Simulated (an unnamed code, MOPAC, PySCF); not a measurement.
Isomers of C2H6O2Si: 1 is [SiH3]CC(O)=O, 2 is O=CCO[SiH3]; one conformer of each (the lowest of an xTB search), B3LYP-D3(BJ)/def2-TZVP minima.
Isomer 1 (charge 0, multiplicity 1):
```xyz
11

O     -1.68545    -0.30089     1.41136
C     -1.23883    -0.20287     0.29745
O     -1.86768     0.50324    -0.67631
C      0.05358    -0.78037    -0.17968
Si     1.50253     0.43004     0.02647
H     -2.67312     0.87017    -0.27946
H      0.27259    -1.67025     0.40960
H     -0.01259    -1.04755    -1.23492
H      2.73632    -0.25166    -0.42621
H      1.27480     1.63761    -0.79648
H      1.63786     0.81251     1.44817
```
Isomer 2 (charge 0, multiplicity 1):
```xyz
11

O     -0.523    -0.977     1.348
C     -1.357    -0.552     0.593
C     -1.036     0.297    -0.604
O      0.310     0.573    -0.798
Si     1.688     0.162     0.034
H     -2.436    -0.767     0.738
H     -1.454    -0.214    -1.485
H     -1.608     1.231    -0.500
H      1.727     0.715     1.404
H      1.951    -1.293     0.042
H      2.739     0.825    -0.772
```

No zero-point or thermal terms.

Rows in 6-31G* carry no dispersion term and start afresh at each structure (6-31G* with six Cartesian d functions). The state that PM6 reach isn't checked.

The values were computed with the unnamed code with Gaussian orbitals; MOPAC for PM6 (differences of heats of formation); PySCF for 6-31G* rows, the dispersion terms.

**Question.** One of these levels gives 6.96 kcal/mol for the electronic energy of isomer 2 less that of isomer 1. Which one is it?
A) B97M-V/def2-TZVPP
B) PM6
C) B3LYP/6-31G*
D) BLYP-D3(BJ)/def2-TZVPP

**Answer.** C, B3LYP/6-31G*. The others give 16.73 (PM6), 8.76 (BLYP-D3(BJ)/def2-TZVPP), 9.58 (B97M-V/def2-TZVPP)
